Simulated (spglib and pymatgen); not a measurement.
Simulated powder pattern, Cu Kα1, λ = 1.54056 Å (kinematic, ideal powder, no thermal factors, no anomalous dispersion; the 14 strongest lines at most, above 1 %, up to 2θ = 90°):

```tsv
2θ (°)	I/Imax (%)
24.52	49
26.25	100
27.18	70
27.72	61
34.72	16
35.12	24
37.34	65
38.94	25
42.13	17
44.23	20
46.83	27
47.57	47
54.47	29
75.05	17
```

**Question.** Pick the candidate that matches the pattern.
A. Gd2HfS5, Pnma (No. 62), a = 11.5204 Å, b = 7.8122 Å, c = 7.2830 Å, α = β = γ = 90.00°
B. Tb2HfS5, Pnma (No. 62), a = 11.5137 Å, b = 7.7537 Å, c = 7.2559 Å, α = β = γ = 90.00°
C. Nd2HfS5, Pnma (No. 62), a = 11.5727 Å, b = 7.9960 Å, c = 7.3680 Å, α = β = γ = 90.00°
D. Tb3In5S12, P2₁/m (No. 11), a = 10.9586 Å, b = 3.8922 Å, c = 21.3217 Å, α = γ = 90.00°, β = 96.16°

**Answer.** B, Tb2HfS5, Pnma (No. 62), a = 11.5137 Å, b = 7.7537 Å, c = 7.2559 Å, α = β = γ = 90.00°

Other candidates: Nd2HfS5, DFT-relaxed, Materials Project mp-1196123; Tb3In5S12, DFT-relaxed, Materials Project mp-20606; Gd2HfS5, DFT-relaxed, Materials Project mp-1195809.

The structure is the DFT-relaxed one (GGA, GGA+U or r2SCAN) of Materials Project entry mp-1199006. Analysis: spglib and pymatgen, 0.01 Å.
